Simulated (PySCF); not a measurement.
Gas-phase reaction: IF₅ + 3 H₂O = HOI + 2 O + 5 HF

Method: PySCF energies plus ideal-gas RRHO corrections (1 bar). † marks an energy on the PBE0/def2-TZVP geometry and frequencies; other levels use their own. MP2 freezes the core. Open shells (unrestricted): O (multiplicity 3); the rest are closed-shell singlets. Spin-orbit splitting is ignored; it lowers the true energy and changes the entropy of O. I: scalar-relativistic def2 core potential, no spin-orbit coupling. MP2 isn't extrapolated to the basis-set limit.

PBE0/def2-TZVP gives ΔH°(298 K) = 642 kJ.

Task: What do BLYP/def2-TZVP†, MP2/def2-TZVPP†, PBE/def2-TZVP† give?

Result: BLYP/def2-TZVP†: 696 kJ; MP2/def2-TZVPP†: 608 kJ; PBE/def2-TZVP†: 773 kJ. For scale, ΔH°(298 K) is 642 kJ at this level, 648 kJ at ωB97M-V/def2-TZVP†, and runs from 36 to 1441 kJ over the 18 levels computed († marks an energy on the PBE0/def2-TZVP geometry).
